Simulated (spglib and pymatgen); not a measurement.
**Pr(AlGe)$_{2}$ in P-3m1**

Space group P-3m1 (No. 164); a = b = 4.267 Å, c = 6.961 Å, α = β = 90.00°, γ = 120.00°

```csv
atom,site,symmetry,x,y,z
Pr,1a,-3m.,0.0000,0.0000,0.0000
Al,2d,3m.,0.6667,0.3333,0.3611
Ge,2d,3m.,0.3333,0.6667,0.2709
```

Q: Expand the sites to the full conventional cell.

A: 5 atoms, in fractional coordinates:

| atom | x | y | z |
|---|---|---|---|
| Pr | 0.0000 | 0.0000 | 0.0000 |
| Al | 0.3333 | 0.6667 | 0.6389 |
| Al | 0.6667 | 0.3333 | 0.3611 |
| Ge | 0.3333 | 0.6667 | 0.2709 |
| Ge | 0.6667 | 0.3333 | 0.7291 |

Coordinates from mp-1207205 of the Materials Project (computed, not measured). Worked out with spglib and pymatgen to 0.01 Å.
